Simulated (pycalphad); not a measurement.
## Phase fractions of Sn-53.58Al (wt.%)

Source of the numbers: pycalphad with the COST 507 light-alloy database (1999); pressure 1 atm. The data set is of 1999 and partly superseded. Amounts are mole fractions of atoms.

```json
[
 {"T (K)": "875", "liquid": "1.000", "fcc": "-", "bct (Sn)": "-"},
 {"T (K)": "825", "liquid": "0.277", "fcc": "0.723", "bct (Sn)": "-"},
 {"T (K)": "775", "liquid": "0.224", "fcc": "0.776", "bct (Sn)": "-"},
 {"T (K)": "725", "liquid": "0.200", "fcc": "0.800", "bct (Sn)": "-"},
 {"T (K)": "675", "liquid": "0.186", "fcc": "0.814", "bct (Sn)": "-"},
 {"T (K)": "625", "liquid": "0.178", "fcc": "0.822", "bct (Sn)": "-"},
 {"T (K)": "575", "liquid": "0.172", "fcc": "0.828", "bct (Sn)": "-"},
 {"T (K)": "525", "liquid": "0.169", "fcc": "0.831", "bct (Sn)": "-"},
 {"T (K)": "475", "liquid": "-", "fcc": "0.834", "bct (Sn)": "0.166"},
 {"T (K)": "425", "liquid": "-", "fcc": "0.835", "bct (Sn)": "0.165"},
 {"T (K)": "375", "liquid": "-", "fcc": "0.835", "bct (Sn)": "0.165"}
]
```
